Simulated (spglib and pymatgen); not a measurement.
Simulated powder pattern, Co Kα, λ = 1.79026 Å (kinematic, ideal powder, no thermal factors, no anomalous dispersion; the 14 strongest lines at most, above 1 %, up to 2θ = 90°):

| 2θ (°) | I/Imax (%) |
|---|---|
| 16.51 | 100 |
| 33.38 | 7.3 |
| 35.95 | 22 |
| 36.28 | 12 |
| 37.59 | 15 |
| 38.55 | 18 |
| 41.01 | 38 |
| 42.49 | 6.2 |
| 47.77 | 24 |
| 51.89 | 20 |
| 61.34 | 12 |
| 64.40 | 17 |
| 66.99 | 17 |
| 86.50 | 8.7 |

Q: Pick the candidate that matches the pattern.
(A) TaS2, P-3m1 (No. 164), a = b = 3.3829 Å, c = 6.1680 Å, α = β = 90.00°, γ = 120.00°
(B) TaS2, R-3m, hexagonal axes (No. 166), a = b = 3.3834 Å, c = 19.0542 Å, α = β = 90.00°, γ = 120.00°
(C) TaS2, R3m, hexagonal axes (No. 160), a = b = 3.3598 Å, c = 37.4013 Å, α = β = 90.00°, γ = 120.00°
(D) TaS2, Fmm2 (No. 42), a = 3.3435 Å, b = 22.8620 Å, c = 5.7915 Å, α = β = γ = 90.00°

A: C, TaS2, R3m, hexagonal axes (No. 160), a = b = 3.3598 Å, c = 37.4013 Å, α = β = 90.00°, γ = 120.00°

Other candidates: TaS2, DFT-relaxed, Materials Project mp-1411; TaS2, DFT-relaxed, Materials Project mp-1690; TaS2, DFT-relaxed, Materials Project mp-555037.

Coordinates from mp-16226 of the Materials Project (computed, not measured). Analysis: spglib and pymatgen, 0.01 Å.
